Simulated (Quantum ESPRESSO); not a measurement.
Quantum ESPRESSO run on SrMg6Sb (Amm2, 8 atoms in the cell): self-consistent single point

Computed with LDA (PZ), GBRV 1.5 ultrasoft (LDA) pseudopotentials (plane waves; Quantum ESPRESSO 7.5).

The input file:

```fortran
&control
  calculation = 'scf'
  prefix = 'run'
  outdir = './tmp'
  pseudo_dir = './'
  tprnfor = .true.
  tstress = .true.
/
&system
  ibrav = 0
  nat = 8
  ntyp = 3
  ecutwfc = 40
  ecutrho = 200
  occupations = 'smearing'
  smearing = 'marzari-vanderbilt'
  degauss = 0.0036749
/
&electrons
  conv_thr = 1.0d-10
  mixing_beta = 0.4
/
ATOMIC_SPECIES
Sr    87.6200  sr_lda_v1.uspp.F.UPF
Mg    24.3050  mg_lda_v1.4.uspp.F.UPF
Sb   121.7600  sb_lda_v1.4.uspp.F.UPF
CELL_PARAMETERS angstrom
   5.3126780000     0.0000000000     0.0000000000
   0.0000000000     3.5593640000     5.9664010000
   0.0000000000    -3.5593640000     5.9664010000
ATOMIC_POSITIONS crystal
Sr    0.0000000000    0.8284200000    0.8284200000
Mg    0.0000000000    0.3251400000    0.8315200000
Mg    0.0000000000    0.8315200000    0.3251400000
Mg    0.0000000000    0.3393900000    0.3393900000
Mg    0.5000000000    0.2024400000    0.6491000000
Mg    0.5000000000    0.6491000000    0.2024400000
Mg    0.5000000000    0.1681900000    0.1681900000
Sb    0.5000000000    0.6557900000    0.6557900000
K_POINTS automatic
4 3 3  0 0 0
```

Log, with long lists cut:

```
     Message from routine setup:
     using ibrav=0 with symmetry is DISCOURAGED, use correct ibrav instead
     G-vector sticks info
     --------------------
     sticks:   dense  smooth     PW     G-vecs:    dense   smooth      PW
     Sum        2099    1689    477                72741    52087    7935

     bravais-lattice index     =            0
     lattice parameter (alat)  =      10.0395  a.u.
     unit-cell volume          =    1522.7371 (a.u.)^3
     number of atoms/cell      =            8
     number of atomic types    =            3
     number of electrons       =        85.00
     number of Kohn-Sham states=           52
     kinetic-energy cutoff     =      40.0000  Ry
     charge density cutoff     =     200.0000  Ry
     scf convergence threshold =      1.0E-10
     mixing beta               =       0.4000
     number of iterations used =            8  plain     mixing
     Exchange-correlation=  SLA  PZ   NOGX NOGC
                           (   1   1   0   0   0   0   0)

     crystal axes: (cart. coord. in units of alat)
               a(1) = (   1.000000   0.000000   0.000000 )
               a(2) = (   0.000000   0.669975   1.123050 )
               a(3) = (   0.000000  -0.669975   1.123050 )

     reciprocal axes: (cart. coord. in units 2 pi/alat)
               b(1) = (  1.000000  0.000000 -0.000000 )
               b(2) = ( -0.000000  0.746296  0.445216 )
               b(3) = (  0.000000 -0.746296  0.445216 )

     ./sr_lda_v1.uspp.F.UPF
     Pseudo is Ultrasoft + core correction, Zval = 10.0
     Using radial grid of  883 points,  6 beta functions with:
     Q(r) pseudized with  6 coefficients,  rinner =    1.400   1.400   1.400
                                                       1.400   1.400

     ./mg_lda_v1.4.uspp.F.UPF
     Pseudo is Ultrasoft, Zval = 10.0
     Using radial grid of  821 points,  7 beta functions with:
     Q(r) pseudized with  8 coefficients,  rinner =    1.200   1.200   1.200
                                                       1.200   1.200

     ./sb_lda_v1.4.uspp.F.UPF
     Pseudo is Ultrasoft + core correction, Zval = 15.0
     Using radial grid of  891 points,  6 beta functions with:
     Q(r) pseudized with  8 coefficients,  rinner =    1.350   1.350   1.350
                                                       1.350   1.350

     atomic species   valence    mass     pseudopotential
     Sr               10.00    87.62000     Sr( 1.00)
     Mg               10.00    24.30500     Mg( 1.00)
     Sb               15.00   121.76000     Sb( 1.00)

      4 Sym. Ops. (no inversion) found

   Cartesian axes

     site n.     atom                  positions (alat units)
         1        Sr     tau(   1) = (   0.0000000   0.0000000   1.8607135  )
         2        Mg     tau(   2) = (   0.0000000  -0.3392622   1.2989866  )
         3        Mg     tau(   3) = (   0.0000000   0.3392622   1.2989866  )
         4        Mg     tau(   4) = (   0.0000000   0.0000000   0.7623036  )
         5        Mg     tau(   5) = (   0.5000000  -0.2992512   0.9563217  )
         6        Mg     tau(   6) = (   0.5000000   0.2992512   0.9563217  )
         7        Mg     tau(   7) = (   0.5000000   0.0000000   0.3777714  )
         8        Sb     tau(   8) = (   0.5000000   0.0000000   1.4729694  )

     number of k points=    12  Marzari-Vanderbilt smearing, width (Ry)=  0.0037
                       cart. coord. in units 2pi/alat
        k(    1) = (   0.0000000   0.0000000   0.0000000), wk =   0.0555556
        k(    2) = (   0.0000000  -0.2487653   0.1484054), wk =   0.2222222
        k(    3) = (   0.0000000   0.0000000   0.2968109), wk =   0.1111111
   [... 9 lines left out ...]

     Dense  grid:    72741 G-vectors     FFT dimensions: (  45,  60,  60)

     Smooth grid:    52087 G-vectors     FFT dimensions: (  45,  54,  54)

     Initial potential from superposition of free atoms

     starting charge      82.1717, renormalised to      85.0000

     negative rho (up, down):  6.568E-02 0.000E+00

     Self-consistent Calculation

     iteration #  1     ecut=    40.00 Ry     beta= 0.40
     Davidson diagonalization with overlap
     ethr =  1.00E-02,  avg # of iterations =  6.0

     negative rho (up, down):  6.438E-02 0.000E+00

     total energy              =   -1005.11130288 Ry
     estimated scf accuracy    <       1.67124856 Ry

     iteration #  2     ecut=    40.00 Ry     beta= 0.40
     Davidson diagonalization with overlap
     ethr =  1.97E-03,  avg # of iterations =  2.0

     negative rho (up, down):  6.409E-02 0.000E+00

     total energy              =   -1005.16584044 Ry
     estimated scf accuracy    <       0.23738124 Ry

     iteration #  3     ecut=    40.00 Ry     beta= 0.40
     Davidson diagonalization with overlap
     ethr =  2.79E-04,  avg # of iterations =  2.0

     negative rho (up, down):  6.441E-02 0.000E+00

     total energy              =   -1005.18730266 Ry
     estimated scf accuracy    <       0.03190349 Ry

   [... 7 blocks of this kind left out ...]

     iteration # 11     ecut=    40.00 Ry     beta= 0.40
     Davidson diagonalization with overlap
     ethr =  2.49E-12,  avg # of iterations =  2.4

     negative rho (up, down):  6.519E-02 0.000E+00

     total energy              =   -1005.18963484 Ry
     estimated scf accuracy    <          1.7E-10 Ry

     iteration # 12     ecut=    40.00 Ry     beta= 0.40
     Davidson diagonalization with overlap
     ethr =  1.96E-13,  avg # of iterations =  2.8

     negative rho (up, down):  6.519E-02 0.000E+00

     End of self-consistent calculation

          k = 0.0000 0.0000 0.0000 (  6503 PWs)   bands (ev):

   -70.3546 -70.0744 -70.0742 -69.9208 -69.9202 -69.9047 -37.7886 -37.7783
   -37.7750 -37.5141 -37.5108 -37.5018 -37.5015 -37.5008 -37.4991 -37.3650
   -37.3574 -37.3502 -37.3490 -37.3477 -37.3468 -37.3400 -37.3367 -37.3285
   -30.0262 -23.0039 -23.0005 -22.9923 -22.9890 -22.9800 -12.1423 -12.1222
   -12.1140  -3.7778   0.5888   2.1334   2.5103   3.2236   3.3429   3.6925
     3.9233   4.5988   5.6458   6.8915   6.9257   7.1890   7.8288   7.8790
     7.9402   8.0685   8.1128   8.5643

          k = 0.0000-0.2488 0.1484 (  6505 PWs)   bands (ev):

   -70.3546 -70.0744 -70.0743 -69.9208 -69.9203 -69.9047 -37.7886 -37.7783
   -37.7750 -37.5132 -37.5115 -37.5018 -37.5016 -37.5004 -37.4996 -37.3646
   -37.3577 -37.3501 -37.3489 -37.3477 -37.3470 -37.3400 -37.3367 -37.3285
   -30.0261 -23.0039 -23.0005 -22.9923 -22.9890 -22.9800 -12.1431 -12.1230
   -12.1140  -3.7200   0.3436   1.5637   2.3648   3.4333   3.5294   4.5275
     4.9666   5.2098   5.3680   6.0579   6.2701   6.7131   7.0453   7.5427
     7.7728   8.5540   8.7632   9.0397

   [... 10 blocks of this kind left out ...]

     the Fermi energy is     5.6035 ev

!    total energy              =   -1005.18963484 Ry
     estimated scf accuracy    <          2.6E-11 Ry
     smearing contrib. (-TS)   =      -0.00021530 Ry
     internal energy E=F+TS    =   -1005.18941954 Ry

     The total energy is F=E-TS. E is the sum of the following terms:
     one-electron contribution =    -766.38243645 Ry
     hartree contribution      =     376.22856043 Ry
     xc contribution           =    -159.70742314 Ry
     ewald contribution        =    -455.32812038 Ry

     convergence has been achieved in  12 iterations

     negative rho (up, down):  6.519E-02 0.000E+00

     Forces acting on atoms (cartesian axes, Ry/au):

     atom    1 type  1   force =     0.00000000    0.00000000   -0.00364347
     atom    2 type  2   force =     0.00000000    0.00359499    0.00213145
     atom    3 type  2   force =     0.00000000   -0.00359499    0.00213145
     atom    4 type  2   force =     0.00000000    0.00000000    0.00017286
     atom    5 type  2   force =     0.00000000    0.00243657    0.00455722
     atom    6 type  2   force =     0.00000000   -0.00243657    0.00455722
     atom    7 type  2   force =     0.00000000    0.00000000    0.00077574
     atom    8 type  3   force =     0.00000000    0.00000000   -0.01068247

     Total force =     0.014709     Total SCF correction =     0.000010

     negative rho (up, down):  6.519E-02 0.000E+00
          total   stress  (Ry/bohr**3)                   (kbar)     P=      -39.42
  -0.00027758   0.00000000   0.00000000          -40.83        0.00        0.00
   0.00000000  -0.00025631   0.00000000            0.00      -37.71        0.00
   0.00000000   0.00000000  -0.00027009            0.00        0.00      -39.73

   JOB DONE.
```

The run converged in 12 iterations.

The starting cell comes from a database of computed structures (which also holds hypothetical and non-ambient phases and stackings), without a prior relaxation at this level. Its lattice was rescaled by a random factor within 2.5 % of one. With a pressure of about -4 GPa the cell is away from its equilibrium volume at this level.

Cost on one core of a shared machine: roughly 90 s.
